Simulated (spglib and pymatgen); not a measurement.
Simulated powder pattern, Cu Kα1, λ = 1.54056 Å (kinematic, ideal powder, no thermal factors, no anomalous dispersion; the 14 strongest lines at most, above 1 %, up to 2θ = 90°):

```tsv
2θ (°)	I/Imax (%)
13.14	19
27.06	34
27.07	43
27.78	43
28.09	100
28.66	16
29.89	19
31.07	31
32.34	23
32.74	63
33.03	17
33.54	36
52.57	24
52.64	20
```

### Question
Pick the candidate that matches the pattern.
A) Rb(SnAs)3, Pnma (No. 62), a = 10.5316 Å, b = 4.1865 Å, c = 20.0044 Å, α = β = γ = 90.00°
B) Rb7NbAs4, Pmn2₁ (No. 31), a = 10.6782 Å, b = 9.5432 Å, c = 8.6689 Å, α = β = γ = 90.00°
C) Rb2Cd5As4, Cmcm (No. 63), a = 12.6636 Å, b = 7.7830 Å, c = 12.7481 Å, α = β = γ = 90.00°
D) Rb3Nb2Br9, P6₃/mmc (No. 194), a = b = 7.7088 Å, c = 18.0159 Å, α = β = 90.00°, γ = 120.00°

### Answer
B, Rb7NbAs4, Pmn2₁ (No. 31), a = 10.6782 Å, b = 9.5432 Å, c = 8.6689 Å, α = β = γ = 90.00°

Other candidates: Rb3Nb2Br9, DFT-relaxed, Materials Project mp-29413; Rb(SnAs)3, DFT-relaxed, Materials Project mp-1192409; Rb2Cd5As4, DFT-relaxed, Materials Project mp-1191656.

Structure: Materials Project mp-18440, relaxed with DFT. Worked out with spglib and pymatgen to 0.01 Å.
